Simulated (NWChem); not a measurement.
|  | SMILES | formula | geometry optimised at |
|---|---|---|---|
| A | [SiH][SiH3] | Si2H4, singlet | PBE0/def2-SVP |
| B | c1c[nH]cn1 | C3H4N2 | B3LYP/6-31G* (spherical d) |
| C | CB(F)OC#N | C2H3BFNO | PBE0/def2-SVP |
| D | N#CCB(O)F | C2H3BFNO | PBE0/def2-SVP |

Q: Rank by dipole moment, lowest first, as NWChem gives it at PBE0/def2-TZVP. Flexible species stand in one conformer each, which need not be the lowest.

A: A (0.21 D), D (1.95 D), B (3.76 D), C (4.74 D)
